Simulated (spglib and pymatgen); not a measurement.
# CeCu5Ag structure problem

The cell below is in an arbitrary setting: basis, origin, orientation and order of atoms are not standard.

```cif
data_Ag4Ce4Cu20
_chemical_formula_sum 'Ag4 Ce4 Cu20'
_space_group_name_H-M_alt 'P 1'
_space_group_IT_number 1
_cell_length_a 14.17111
_cell_length_b 8.23893
_cell_length_c 10.36649
_cell_angle_alpha 90.000
_cell_angle_beta 42.986
_cell_angle_gamma 54.452
loop_
_space_group_symop_operation_xyz
  'x, y, z'
loop_
_atom_site_label
_atom_site_type_symbol
_atom_site_fract_x
_atom_site_fract_y
_atom_site_fract_z
_atom_site_occupancy
Ag1 Ag 0.42871 0.06611 0.53818 1
Ag2 Ag 0.92871 0.78455 0.53818 1
Ag3 Ag 0.92871 0.28455 0.31668 1
Ag4 Ag 0.42871 0.56611 0.31668 1
Ce1 Ce 0.92871 0.66784 0.24171 1
Ce2 Ce 0.92871 0.16784 0.61315 1
Ce3 Ce 0.42871 0.18282 0.24171 1
Ce4 Ce 0.42871 0.68282 0.61315 1
Cu1 Cu 0.67733 0.61161 0.11633 1
Cu2 Cu 0.92871 0.36974 0.07234 1
Cu3 Cu 0.92871 0.61060 0.92535 1
Cu4 Cu 0.42871 0.33503 0.69359 1
Cu5 Cu 0.42871 0.24006 0.92535 1
Cu6 Cu 0.92871 0.86974 0.78252 1
Cu7 Cu 0.92871 0.11060 0.92951 1
Cu8 Cu 0.18009 0.10885 0.61357 1
Cu9 Cu 0.92871 0.51563 0.69359 1
Cu10 Cu 0.68009 0.73905 0.73853 1
Cu11 Cu 0.92871 0.01563 0.16127 1
Cu12 Cu 0.42871 0.48092 0.07234 1
Cu13 Cu 0.42871 0.74006 0.92951 1
Cu14 Cu 0.17733 0.24181 0.24129 1
Cu15 Cu 0.67733 0.11161 0.24129 1
Cu16 Cu 0.42871 0.83503 0.16127 1
Cu17 Cu 0.17733 0.74181 0.11633 1
Cu18 Cu 0.42871 0.98092 0.78252 1
Cu19 Cu 0.18009 0.60885 0.73853 1
Cu20 Cu 0.68009 0.23905 0.61357 1
```

Question: Reduce this cell to its standard setting and name the space group.

Answer: Orthorhombic, point group mmm, Pearson symbol oP28; the primitive cell holds 28 atoms. Sites, in one of the equivalent choices of origin:

Space group Pnma (No. 62); a = 8.2389 Å, b = 5.0474 Å, c = 10.3665 Å, α = β = γ = 90.00°

```json
[
 {"atom": "Ce", "site": "4c", "symmetry": ".m.", "x": "0.2575", "y": "0.2500", "z": "0.4357"},
 {"atom": "Cu", "site": "4c", "symmetry": ".m.", "x": "0.1853", "y": "0.7500", "z": "0.2521"},
 {"atom": "Cu", "site": "4c", "symmetry": ".m.", "x": "0.0556", "y": "0.2500", "z": "0.8949"},
 {"atom": "Cu", "site": "4c", "symmetry": ".m.", "x": "0.0903", "y": "0.7500", "z": "0.4838"},
 {"atom": "Cu", "site": "8d", "symmetry": "1", "x": "0.4349", "y": "0.0014", "z": "0.1875"},
 {"atom": "Ag", "site": "4c", "symmetry": ".m.", "x": "0.1408", "y": "0.2500", "z": "0.1393"}
]
```

Structure: Materials Project mp-1194241, relaxed with DFT. By spglib and pymatgen, symprec 0.01 Å.
